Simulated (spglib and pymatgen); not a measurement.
ZrGaCo in P-62m

Space group P-62m (No. 189); a = b = 6.9564 Å, c = 3.3075 Å, α = β = 90.00°, γ = 120.00°

```json
[
 {"atom": "Zr", "site": "3g", "symmetry": "m2m", "x": "0.4026", "y": "0.4026", "z": "0.5000"},
 {"atom": "Ga", "site": "3f", "symmetry": "m2m", "x": "0.0000", "y": "0.2634", "z": "0.0000"},
 {"atom": "Co", "site": "2c", "symmetry": "-6..", "x": "0.3333", "y": "0.6667", "z": "0.0000"},
 {"atom": "Co", "site": "1b", "symmetry": "-62m", "x": "0.0000", "y": "0.0000", "z": "0.5000"}
]
```

Task: How many optical modes are there at Γ, of which symmetry, and which show in IR and Raman spectra?

Result: Point group -6m2, 9 atoms in the primitive cell, 27 modes. Γ = 2A1' + 2A2' + 7E' + A1'' + 4A2'' + 2E''. Acoustic: E' + A2''. IR active: 6E' + 3A2''. Raman active: 2A1' + 6E' + 2E''. Silent: 2A2' + A1''. (Labels as in phonopy's character tables, standard setting.)

Structure: Materials Project mp-1079246, relaxed with DFT. (spglib and pymatgen; tolerance 0.01 Å.)
